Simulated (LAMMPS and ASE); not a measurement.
Interatomic potentials scored against PBE on 8 thermal frames of AsSi15 melt or glass, 64 atoms, from DFT MD at 1800 K and 0 GPa (started from the melt; by its diffusion the run was liquid).

Reference: DFT, PBE, plane waves, the unnamed code's soft norm-conserving pseudopotentials, run with the unnamed code at one k-point, whose own sampling error enters the misses (most for metals); rms force 0.84 eV/Å, static pressure -1.9 GPa, which carries the basis error of a finite cutoff. Potentials ran in LAMMPS and ASE. The MPtrj networks were trained on PBE and PBE+U, and their training set holds relaxations of crystals, many of these compositions among them. Potentials trained on another functional, or fitted to measurement, also carry the gap between that and the reference.

- SevenNet-0: SevenNet-0, trained on MPtrj
- CHGNet 0.3.0: CHGNet 0.3.0, trained on MPtrj (PBE and PBE+U)
- CHGNet r2SCAN: CHGNet transfer-learned on r2SCAN data
- SevenNet-l3i5: SevenNet-l3i5, trained on MPtrj

```
potential      force RMSE (eV/Å)  RMSE over rms force  force correlation  relative energy RMSE (meV/atom)  static pressure miss (GPa)
-------------  -----------------  -------------------  -----------------  -------------------------------  --------------------------
SevenNet-l3i5               0.21                 0.25               0.97                              4.1                        -1.1
SevenNet-0                  0.22                 0.27               0.96                              5.6                        -0.9
CHGNet 0.3.0                0.24                 0.29               0.96                              8.2                        -0.5
CHGNet r2SCAN               0.35                 0.42               0.91                               12                        -2.5
```
